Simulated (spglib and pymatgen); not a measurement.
# KNaPrNbO5: one structure

```
CELL_PARAMETERS angstrom
      5.76781     0.00000     0.00000
      0.00000     5.76781     0.00000
      0.00000     0.00000     8.28723
ATOMIC_POSITIONS crystal
  K  0.00000 0.00000 0.00000
  K  0.50000 0.50000 0.00000
  Na 0.50000 0.00000 0.75923
  Na 0.00000 0.50000 0.24077
  Pr 0.50000 0.50000 0.50000
  Pr 0.00000 0.00000 0.50000
  Nb 0.00000 0.50000 0.74538
  Nb 0.50000 0.00000 0.25462
  O  0.73146 0.23146 0.32636
  O  0.26854 0.23146 0.32636
  O  0.26854 0.76854 0.32636
  O  0.73146 0.76854 0.32636
  O  0.23146 0.26854 0.67364
  O  0.76854 0.26854 0.67364
  O  0.76854 0.73146 0.67364
  O  0.23146 0.73146 0.67364
  O  0.50000 0.00000 0.03051
  O  0.00000 0.50000 0.96949
```

### Question
Give it as an XYZ file.

### Answer

```xyz
18
Lattice="5.7678 0.0000 0.0000 0.0000 5.7678 0.0000 0.0000 0.0000 8.2872" Properties=species:S:1:pos:R:3 pbc="T T T"
K      0.0000     0.0000     0.0000
K      2.8839     2.8839     0.0000
Na     2.8839     0.0000     6.2919
Na     0.0000     2.8839     1.9953
Pr     2.8839     2.8839     4.1436
Pr     0.0000     0.0000     4.1436
Nb     0.0000     2.8839     6.1771
Nb     2.8839     0.0000     2.1101
O      4.2189     1.3350     2.7046
O      1.5489     1.3350     2.7046
O      1.5489     4.4328     2.7046
O      4.2189     4.4328     2.7046
O      1.3350     1.5489     5.5826
O      4.4328     1.5489     5.5826
O      4.4328     4.2189     5.5826
O      1.3350     4.2189     5.5826
O      2.8839     0.0000     0.2528
O      0.0000     2.8839     8.0344
```

The structure is the DFT-relaxed one (GGA, GGA+U or r2SCAN) of Materials Project entry mp-558317. (spglib and pymatgen; tolerance 0.01 Å.)
